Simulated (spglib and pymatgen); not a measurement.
## SiBi2O5 structure problem

The cell below is in an arbitrary setting: basis, origin, orientation and order of atoms are not standard.

```
SiBi2O5
1.0
   -2.21719     6.08967     4.81015
   -0.08075     3.56806     8.98730
    5.01656     0.93876    -1.99907
Bi O Si
4 10 2
Direct
  0.73098   0.65208   0.79524
  0.23098   0.15208   0.35514
  0.89206   0.15208   0.68568
  0.39206   0.65208   0.12578
  0.16608   0.73012   0.65784
  0.27278   0.44082   0.26551
  0.30088   0.23012   0.82308
  0.77278   0.94082   0.21541
  0.79070   0.42260   0.47961
  0.66608   0.23012   0.00568
  0.80088   0.73012   0.47524
  0.29130   0.92260   0.00131
  0.79130   0.42260   0.97991
  0.29070   0.92260   0.50101
  0.50524   0.20836   0.06211
  0.00524   0.70836   0.41881
```

### Question
Reduce this cell to its standard setting and name the space group.

### Answer
Orthorhombic, point group mm2, Pearson symbol oS32; the primitive cell holds 16 atoms. Sites, in one of the equivalent choices of origin:

Space group Cmc2₁ (No. 36); a = 15.1824 Å, b = 5.4812 Å, c = 5.3265 Å, α = β = γ = 90.00°

```csv
atom,site,symmetry,x,y,z
Si,4a,m..,0.0000,0.3216,0.3008
Bi,8b,1,0.3347,0.2800,0.2445
O,8b,1,0.2502,0.0107,0.0150
O,8b,1,0.0913,0.1739,0.3225
O,4a,m..,0.0000,0.4750,0.0332
```

Structure: Materials Project mp-28144, relaxed with DFT. Analysis: spglib and pymatgen, 0.01 Å.
